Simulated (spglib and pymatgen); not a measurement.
Space group I-42d (No. 122); a = 5.731 Å, b = 5.731 Å, c = 30.521 Å, α = 90.00°, β = 90.00°, γ = 90.00°

| atom | site | symmetry | x | y | z |
|---|---|---|---|---|---|
| Cs | 8d | .2. | 0.2696 | 0.2500 | 0.1250 |
| V | 16e | 1 | 0.1471 | 0.7126 | 0.0240 |
| O | 4a | -4.. | 0.0000 | 0.0000 | 0.0000 |
| O | 16e | 1 | 0.2329 | 0.2769 | 0.3249 |
| O | 16e | 1 | 0.1811 | 0.1202 | 0.2328 |

Problem. Which reflections appear in the electron diffraction pattern down [101]?

Solution. one of each Friedel pair, out to 0.64 1/Å (kinematic intensities, thin crystal, no double diffraction; above 0.5 % of the strongest):

| hkl | g (1/Å) | d (Å) | I (%) |
|---|---|---|---|
| 1 0 -1 | 0.178 | 5.632 | 2.3 |
| 020 | 0.349 | 2.865 | 100 |
| 1 2 -1 | 0.392 | 2.554 | 4.9 |
| 1 -2 -1 | 0.392 | 2.554 | 4.9 |
| 3 2 -3 | 0.637 | 1.570 | 0.5 |
| 3 -2 -3 | 0.637 | 1.570 | 0.5 |

Structure: Materials Project mp-28948, relaxed with DFT. (spglib and pymatgen; tolerance 0.01 Å.)
